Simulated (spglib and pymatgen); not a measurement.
Space group P2₁/c (No. 14); a = 8.498 Å, b = 5.540 Å, c = 12.280 Å, α = γ = 90.00°, β = 92.21°

| atom | site | symmetry | x | y | z |
|---|---|---|---|---|---|
| Ba | 4e | 1 | 0.6154 | 0.4664 | 0.3661 |
| Ba | 4e | 1 | 0.1202 | 0.4199 | 0.3471 |
| B | 4e | 1 | 0.6601 | 0.4643 | 0.0784 |
| B | 4e | 1 | 0.1656 | 0.4392 | 0.0952 |
| O | 4e | 1 | 0.2583 | 0.3986 | 0.0024 |
| O | 4e | 1 | 0.6495 | 0.2205 | 0.0728 |
| O | 4e | 1 | 0.1095 | 0.2310 | 0.1392 |
| O | 4e | 1 | 0.1459 | 0.6583 | 0.1412 |
| O | 4e | 1 | 0.3948 | 0.1072 | 0.3411 |

Primitive lattice vectors (Å):
```
 8.4981   0.0000   0.0000
 0.0000   5.5395   0.0000
-0.4727   0.0000  12.2711
```

Task: Compute the reciprocal basis b1, b2, b3 (a_i·b_j = 2π δ_ij).

Result: rows in 1/Å:
```
0.7394  0.0000  0.0285
0.0000  1.1342  0.0000
0.0000  0.0000  0.5120
```

Zone volume 0.4294 Å⁻³.

Task: Reduce the Γ-centred 6×8×4 Monkhorst–Pack mesh by symmetry and time reversal: how many points are left?

Result: 70 of 192.

Coordinates from mp-771158 of the Materials Project (computed, not measured). Analysis: spglib and pymatgen, 0.01 Å.
